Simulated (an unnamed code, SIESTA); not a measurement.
A SIESTA input for a self-consistent single point of KMgH₃ (P1, 5 atoms in the cell) (DFT, LDA PW92, numerical atomic orbitals TZP, PseudoDojo LDA standard norm-conserving potentials (rewritten from UPF to PSML)):

```
# files in the folder: K.psml Mg.psml H.psml (PseudoDojo LDA standard)
SystemName  KMgH3
SystemLabel kmgh3

NumberOfAtoms                5
NumberOfSpecies              3
%block ChemicalSpeciesLabel
  1 19 K
  2 12 Mg
  3 1 H
%endblock ChemicalSpeciesLabel
LatticeConstant              3.988100 Ang
%block LatticeVectors
     1.000000000    0.000000000    0.000000000
     0.000000000    1.000000000    0.000000000
     0.000000000    0.000000000    1.000000000
%endblock LatticeVectors
AtomicCoordinatesFormat      Fractional
%block AtomicCoordinatesAndAtomicSpecies
     0.008020000   -0.001427000   -0.016575000  1
     0.513946000    0.501431000    0.495524000  2
     0.495243000    0.015717000    0.498754000  3
    -0.011672000    0.505791000    0.510579000  3
     0.494464000    0.478489000    0.011717000  3
%endblock AtomicCoordinatesAndAtomicSpecies

XC.functional                LDA
XC.authors                   PW92
PAO.BasisSize                TZP
PAO.EnergyShift              0.01 Ry
MeshCutoff                   400 Ry
%block kgrid.MonkhorstPack
    4   0   0  0.0
    0   4   0  0.0
    0   0   4  0.0
%endblock kgrid.MonkhorstPack
OccupationFunction           FD
ElectronicTemperature        10 K

MaxSCFIterations             150
SCF.Mixer.Method             Pulay
SCF.Mixer.Weight             0.25
SCF.Mixer.History            8
SCF.DM.Tolerance             1.0E-04
Diag.ParallelOverK           true
WriteForces                  true
Charge.Mulliken              end
```

Q: Translate this input to the unnamed code.

A: One input that does it (others would too):

Input for the unnamed code:
```yaml
crystal:
  lattice:
    - [3.988100, 0.000000, 0.000000]
    - [0.000000, 3.988100, 0.000000]
    - [0.000000, 0.000000, 3.988100]
  atoms:
    - { symbol: K, position: [0.008020, -0.001427, -0.016575] }
    - { symbol: Mg, position: [0.513946, 0.501431, 0.495524] }
    - { symbol: H, position: [0.495243, 0.015717, 0.498754] }
    - { symbol: H, position: [-0.011672, 0.505791, 0.510579] }
    - { symbol: H, position: [0.494464, 0.478489, 0.011717] }
kpoints:
  mp_grid:
    grid: [4, 4, 4]
hamiltonian:
  xc: lda
  pseudopotentials:
    paw: { folder: ./paw }
    kind: paw
scf:
  occupations:
    method: fixed
output:
  forces: true
  eigenvalues: true
  stress: true
```

Basis settings and potentials, where a program has them, do not carry over. This input uses DFT, LDA (PW92), plane waves, PAW files made with PBE. LDA parametrisations can differ slightly between programs.

The starting cell comes from a database of computed structures (which also holds hypothetical and non-ambient phases and stackings), without a prior relaxation at this level. For this run, on top of that: atoms moved at random.
